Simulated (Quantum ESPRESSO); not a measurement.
**Quantum ESPRESSO run on HgTe (F-43m, 2 atoms in the cell): self-consistent single point**

Computed with PBE, GBRV 1.5 ultrasoft (PBE) pseudopotentials (plane waves; Quantum ESPRESSO 7.5).

The input file:

```fortran
&CONTROL
   calculation = 'scf',
   prefix = 'scf',
   outdir = './out',
   pseudo_dir = './',
   tprnfor = .true.,
   tstress = .true.,
/
&SYSTEM
   ibrav = 0,
   nat = 2,
   ntyp = 2,
   ecutwfc = 40,
   ecutrho = 200,
   occupations = 'smearing',
   smearing = 'marzari-vanderbilt',
   degauss = 0.0073499,
/
&ELECTRONS
   conv_thr = 1.0d-10,
   mixing_beta = 0.4,
/
ATOMIC_SPECIES
Hg   200.5920  hg_pbe_v1.uspp.F.UPF
Te   127.6000  te_pbe_v1.uspp.F.UPF
CELL_PARAMETERS {angstrom}
   0.00000000     3.21793400     3.21793400
   3.21793400     0.00000000     3.21793400
   3.21793400     3.21793400     0.00000000
ATOMIC_POSITIONS {crystal}
Hg    0.00000000    0.00000000    0.00000000
Te    0.25000000    0.25000000    0.25000000
K_POINTS {automatic}
9 9 9  0 0 0
```

Output, abridged:

```
     Message from routine setup:
     using ibrav=0 with symmetry is DISCOURAGED, use correct ibrav instead
     G-vector sticks info
     --------------------
     sticks:   dense  smooth     PW     G-vecs:    dense   smooth      PW
     Sum        1027     817    253                21595    15353    2637

     bravais-lattice index     =            0
     lattice parameter (alat)  =       8.5999  a.u.
     unit-cell volume          =     449.7364 (a.u.)^3
     number of atoms/cell      =            2
     number of atomic types    =            2
     number of electrons       =        18.00
     number of Kohn-Sham states=           13
     kinetic-energy cutoff     =      40.0000  Ry
     charge density cutoff     =     200.0000  Ry
     scf convergence threshold =      1.0E-10
     mixing beta               =       0.4000
     number of iterations used =            8  plain     mixing
     Exchange-correlation= SLA  PW   PBE  PBE
                           (   1   4   3   4   0   0   0)

     crystal axes: (cart. coord. in units of alat)
               a(1) = (   0.000000   0.707107   0.707107 )
               a(2) = (   0.707107   0.000000   0.707107 )
               a(3) = (   0.707107   0.707107   0.000000 )

     reciprocal axes: (cart. coord. in units 2 pi/alat)
               b(1) = ( -0.707107  0.707107  0.707107 )
               b(2) = (  0.707107 -0.707107  0.707107 )
               b(3) = (  0.707107  0.707107 -0.707107 )

     ./hg_pbe_v1.uspp.F.UPF
     Pseudo is Ultrasoft + core correction, Zval = 12.0
     Using radial grid of  985 points,  6 beta functions with:
     Q(r) pseudized with  8 coefficients,  rinner =    2.000   2.000   2.000
                                                       2.000   2.000

     ./te_pbe_v1.uspp.F.UPF
     Pseudo is Ultrasoft + core correction, Zval =  6.0
     Using radial grid of  891 points,  5 beta functions with:
     Q(r) pseudized with  6 coefficients,  rinner =    1.800   1.800   1.800
                                                       1.800   1.800

     atomic species   valence    mass     pseudopotential
     Hg               12.00   200.59200     Hg( 1.00)
     Te                6.00   127.60000     Te( 1.00)

     24 Sym. Ops. (no inversion) found

   Cartesian axes

     site n.     atom                  positions (alat units)
         1        Hg     tau(   1) = (   0.0000000   0.0000000   0.0000000  )
         2        Te     tau(   2) = (   0.3535534   0.3535534   0.3535534  )

     number of k points=    35  Marzari-Vanderbilt smearing, width (Ry)=  0.0073
                       cart. coord. in units 2pi/alat
        k(    1) = (   0.0000000   0.0000000   0.0000000), wk =   0.0027435
        k(    2) = (   0.0785674   0.0785674  -0.0785674), wk =   0.0219479
        k(    3) = (   0.1571348   0.1571348  -0.1571348), wk =   0.0219479
   [... 32 lines left out ...]

     Dense  grid:    21595 G-vectors     FFT dimensions: (  40,  40,  40)

     Smooth grid:    15353 G-vectors     FFT dimensions: (  36,  36,  36)

     Initial potential from superposition of free atoms

     starting charge      17.9997, renormalised to      18.0000

     Self-consistent Calculation

     iteration #  1     ecut=    40.00 Ry     beta= 0.40
     Davidson diagonalization with overlap
     ethr =  1.00E-02,  avg # of iterations =  4.1

     Threshold (ethr) on eigenvalues was too large:
     Diagonalizing with lowered threshold

     Davidson diagonalization with overlap
     ethr =  2.61E-04,  avg # of iterations =  2.3

     total energy              =    -134.28313587 Ry
     estimated scf accuracy    <       0.04897636 Ry

     iteration #  2     ecut=    40.00 Ry     beta= 0.40
     Davidson diagonalization with overlap
     ethr =  2.72E-04,  avg # of iterations =  2.0

     WARNING: integrated charge=    18.00101477, expected=    18.00000000

     total energy              =    -134.29114674 Ry
     estimated scf accuracy    <       0.00586518 Ry

     iteration #  3     ecut=    40.00 Ry     beta= 0.40
     Davidson diagonalization with overlap
     ethr =  3.26E-05,  avg # of iterations =  3.1

     WARNING: integrated charge=    18.00039063, expected=    18.00000000

     total energy              =    -134.29256355 Ry
     estimated scf accuracy    <       0.00137017 Ry

   [... 6 blocks of this kind left out ...]

     iteration # 10     ecut=    40.00 Ry     beta= 0.40
     Davidson diagonalization with overlap
     ethr =  1.19E-10,  avg # of iterations =  2.0

     total energy              =    -134.29267543 Ry
     estimated scf accuracy    <          2.0E-10 Ry

     iteration # 11     ecut=    40.00 Ry     beta= 0.40
     Davidson diagonalization with overlap
     ethr =  1.12E-12,  avg # of iterations =  4.5

     End of self-consistent calculation

          k = 0.0000 0.0000 0.0000 (  1917 PWs)   bands (ev):

    -5.7691  -1.0974  -1.0974  -1.0974  -0.5487  -0.5487   5.6272   6.3410
     6.3410   6.3410  10.5050  10.5050  10.5050

          k = 0.0786 0.0786-0.0786 (  1913 PWs)   bands (ev):

    -5.7057  -1.0794  -1.0794  -1.0750  -0.5500  -0.5500   4.6483   6.1942
     6.1942   6.9399  10.4360  10.7031  10.7031

   [... 33 blocks of this kind left out ...]

     the Fermi energy is     6.2975 ev

!    total energy              =    -134.29267543 Ry
     estimated scf accuracy    <          6.0E-12 Ry
     smearing contrib. (-TS)   =       0.00006972 Ry
     internal energy E=F+TS    =    -134.29274515 Ry

     The total energy is F=E-TS. E is the sum of the following terms:
     one-electron contribution =     -32.32379718 Ry
     hartree contribution      =      28.93034900 Ry
     xc contribution           =     -53.54756240 Ry
     ewald contribution        =     -77.35173456 Ry

     convergence has been achieved in  11 iterations

     Forces acting on atoms (cartesian axes, Ry/au):

     atom    1 type  1   force =     0.00000000    0.00000000    0.00000000
     atom    2 type  2   force =     0.00000000    0.00000000    0.00000000

     Total force =     0.000000     Total SCF correction =     0.000000

          total   stress  (Ry/bohr**3)                   (kbar)     P=       47.59
   0.00032353  -0.00000000  -0.00000000           47.59       -0.00       -0.00
  -0.00000000   0.00032353  -0.00000000           -0.00       47.59       -0.00
  -0.00000000  -0.00000000   0.00032353           -0.00       -0.00       47.59

   JOB DONE.
```

The run converged in 11 iterations.

The starting cell comes from a database of computed structures (which also holds hypothetical and non-ambient phases and stackings), without a prior relaxation at this level. Its lattice was rescaled by a random factor within 2.5 % of one. With a pressure of about 5 GPa the cell is away from its equilibrium volume at this level. The run gives no clean gap (levels at the Fermi energy touch, overlap or are partly filled at this smearing), which alone does not show that the compound is a metal.

Cost on one core of a shared machine: roughly 30 s.
